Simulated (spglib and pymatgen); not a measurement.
## Rb3SbS4 structure problem

The cell below is in an arbitrary setting: basis, origin, orientation and order of atoms are not standard.

```cif
data_Rb12S16Sb4
_chemical_formula_sum 'Rb12 S16 Sb4'
_space_group_name_H-M_alt 'P 1'
_space_group_IT_number 1
_cell_length_a 13.81507
_cell_length_b 17.78218
_cell_length_c 14.76116
_cell_angle_alpha 33.890
_cell_angle_beta 116.988
_cell_angle_gamma 88.654
loop_
_space_group_symop_operation_xyz
  'x, y, z'
loop_
_atom_site_label
_atom_site_type_symbol
_atom_site_fract_x
_atom_site_fract_y
_atom_site_fract_z
_atom_site_occupancy
Rb1 Rb 0.60831 0.43727 0.57089 1
Rb2 Rb 0.64127 0.81381 0.10879 1
Rb3 Rb 0.73482 0.43691 0.27847 1
Rb4 Rb 0.52275 0.43233 0.99027 1
Rb5 Rb 0.01476 0.65697 0.55841 1
Rb6 Rb 0.10831 0.84677 0.16139 1
Rb7 Rb 0.23482 0.59411 0.12127 1
Rb8 Rb 0.02275 0.02283 0.39977 1
Rb9 Rb 0.22683 0.22825 0.27991 1
Rb10 Rb 0.14127 0.40431 0.51829 1
Rb11 Rb 0.51476 0.81417 0.40121 1
Rb12 Rb 0.72683 0.81875 0.68941 1
S1 S 0.87666 0.46353 0.75185 1
S2 S 0.37666 0.28381 0.93157 1
S3 S 0.54324 0.16783 0.87415 1
S4 S 0.06184 0.93674 0.27864 1
S5 S 0.70634 0.08325 0.80553 1
S6 S 0.68774 0.81084 0.90454 1
S7 S 0.89004 0.82103 0.56775 1
S8 S 0.37292 0.78755 0.92783 1
S9 S 0.39004 0.89955 0.48923 1
S10 S 0.87292 0.96727 0.74811 1
S11 S 0.18774 0.31434 0.40104 1
S12 S 0.35954 0.43005 0.11193 1
S13 S 0.85954 0.35153 0.19045 1
S14 S 0.20634 0.00473 0.88405 1
S15 S 0.56184 0.44024 0.77514 1
S16 S 0.04324 0.24635 0.79563 1
Sb1 Sb 0.09476 0.13803 0.07735 1
Sb2 Sb 0.65482 0.07797 0.63741 1
Sb3 Sb 0.59476 0.17311 0.04227 1
Sb4 Sb 0.15482 0.11305 0.60233 1
```

Task: What is the symmetry of this crystal? Give space group, standard cell and sites.

Result: Orthorhombic, point group mmm, Pearson symbol oP32; the primitive cell holds 32 atoms. Sites, in one of the equivalent choices of origin:

Space group Pnma (No. 62); a = 9.620 Å, b = 11.196 Å, c = 9.915 Å, α = 90.00°, β = 90.00°, γ = 90.00°

```
atom  site  symmetry       x       y       z
----  ----  --------  ------  ------  ------
Rb      4c       .m.  0.1400  0.7500  0.0786
Rb      8d         1  0.0593  0.0428  0.2953
Sb      4c       .m.  0.2800  0.2500  0.0175
S       8d         1  0.1582  0.0766  0.9607
S       4c       .m.  0.0019  0.7500  0.4101
S       4c       .m.  0.3129  0.2500  0.2517
```

Coordinates from mp-17154 of the Materials Project (computed, not measured). Analysis: spglib and pymatgen, 0.01 Å.
